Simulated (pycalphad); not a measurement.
## Effect of Al content in Ta-Al

CALPHAD calculation (pycalphad, COST 507 light-alloy database (1999)), 1 atm. No gas phase is included, though pure Al would boil below 2863 K. The database dates from 1999; later assessments differ in places, in temperatures and in the compounds included. Phase fractions are per mole of atoms. Kinetics are ignored, which matters at the lower temperatures.

```tsv
alloy	liquidus (K)	first solid	solidus (K)	phases at 500 K
Ta-3.736Al (wt.%)	2863	BCC_A2	2270	SIGMA 0.77, BCC_A2 0.23
Ta-9.495Al (wt.%)	2177	SIGMA	1842	SIGMA 0.90, AL3TA2_L 0.10
Ta-41.45Al (wt.%)	1876	AL3M_D022	934	AL3M_D022 0.70, FCC_A1 0.30
```

Database names, with the compositions (at.%) that they take in these runs: SIGMA: Ta 59-73 Al 27-41; AL3TA2_L: Al 60 Ta 40; AL3M_D022: Al 75 Ta 25. FCC_A1 is fcc; BCC_A2 is bcc.
